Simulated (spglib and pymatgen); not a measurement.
# DyPdPb: one structure

This cell was written in a non-standard basis with a shifted origin.

```yaml
crystal:
  lattice:
    - [-4.59395, 3.68411, 5.02624]
    - [-2.28646, -6.69460, -3.14555]
    - [-5.21747, -4.96613, 4.83405]
  atoms:
    - { symbol: Dy, position: [0.35398, 0.79637, 0.92314] }
    - { symbol: Dy, position: [0.95319, 0.99479, 0.92314] }
    - { symbol: Dy, position: [0.75477, 0.39558, 0.92314] }
    - { symbol: Pb, position: [0.12006, 0.16166, 0.42314] }
    - { symbol: Pb, position: [0.58790, 0.89558, 0.42314] }
    - { symbol: Pb, position: [0.85398, 0.62950, 0.42314] }
    - { symbol: Pd, position: [0.52064, 0.22892, 0.42314] }
    - { symbol: Pd, position: [0.35398, 0.39558, 0.92314] }
    - { symbol: Pd, position: [0.18731, 0.56225, 0.42314] }
```

Q: Find the space group, the conventional cell and the occupied Wyckoff positions.

A: Hexagonal, point group -6m2, Pearson symbol hP9; the primitive cell holds 9 atoms. Sites, in one of the equivalent choices of origin:

Space group P-62m (No. 189); a = 7.7421 Å, b = 7.7421 Å, c = 3.9131 Å, α = 90.00°, β = 90.00°, γ = 120.00°

```tsv
atom	site	symmetry	x	y	z
Dy	3g	m2m	0.4008	0.4008	0.5000
Pd	2c	-6..	0.3333	0.6667	0.0000
Pd	1b	-62m	0.0000	0.0000	0.5000
Pb	3f	m2m	0.0000	0.2661	0.0000
```

Coordinates from mp-1080454 of the Materials Project (computed, not measured). By spglib and pymatgen, symprec 0.01 Å.
